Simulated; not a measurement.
TaAs structure problem

Space group Fm-3m (No. 225); a = 5.2650 Å, b = 5.2650 Å, c = 5.2650 Å, α = 90.00°, β = 90.00°, γ = 90.00°

```json
[
 {"atom": "As", "site": "4a", "symmetry": "m-3m", "x": "0.0000", "y": "0.0000", "z": "0.0000"},
 {"atom": "Ta", "site": "4b", "symmetry": "m-3m", "x": "0.5000", "y": "0.5000", "z": "0.5000"}
]
```

Task: List the spots of the zero-order Laue zone for the beam along [010].

Result: one of each Friedel pair, out to 0.85 1/Å (kinematic intensities, thin crystal, no double diffraction; above 0.5 % of the strongest):

```csv
hkl,g (1/Å),d (Å),I (%)
200,0.380,2.633,100
002,0.380,2.633,100
202,0.537,1.861,56
2 0 -2,0.537,1.861,56
400,0.760,1.316,28
004,0.760,1.316,28
402,0.849,1.177,22
4 0 -2,0.849,1.177,22
204,0.849,1.177,22
2 0 -4,0.849,1.177,22
```

The structure was relaxed: PBE, not spin-polarised, no dispersion term. The cell is a decorated prototype, which may or may not be a known phase. By spglib and pymatgen, symprec 0.01 Å.
